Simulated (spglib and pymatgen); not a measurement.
```cif
data_Br12Ca4Rb4
_chemical_formula_sum 'Rb4 Ca4 Br12'
_space_group_name_H-M_alt 'Pnma'
_space_group_IT_number 62
_space_group_name_Hall '-P 2ac 2n'
_cell_length_a 9.69260
_cell_length_b 4.37790
_cell_length_c 16.09470
_cell_angle_alpha 90.000
_cell_angle_beta 90.000
_cell_angle_gamma 90.000
loop_
_atom_site_label
_atom_site_type_symbol
_atom_site_symmetry_multiplicity
_atom_site_Wyckoff_symbol
_atom_site_fract_x
_atom_site_fract_y
_atom_site_fract_z
_atom_site_occupancy
Rb1 Rb 4 c 0.07053 0.25000 0.17816 1
Ca1 Ca 4 c 0.16964 0.75000 0.44454 1
Br1 Br 4 c 0.16521 0.75000 0.00964 1
Br2 Br 4 c 0.48063 0.25000 0.10300 1
Br3 Br 4 c 0.20754 0.25000 0.78637 1
```

**Question.** Treat the ions as point charges Rb +1, Ca +2, Br -1: what are the Madelung potentials and the lattice sum per formula unit?

**Answer.** Ewald energy -30.40 eV per RbCaBr3 (-2934 kJ/mol). Potentials: Rb (4c) -8.02 V, Ca (4c) -13.97 V, Br (4c at 0.165, 0.750, 0.010) 8.29 V, Br (4c at 0.481, 0.250, 0.103) 9.38 V, Br (4c at 0.208, 0.250, 0.786) 7.18 V (zero of potential: the cell average). This is the point-charge term alone, without repulsion, polarisation or covalency.

Coordinates from mp-998536 of the Materials Project (computed, not measured). Worked out with spglib and pymatgen to 0.01 Å.
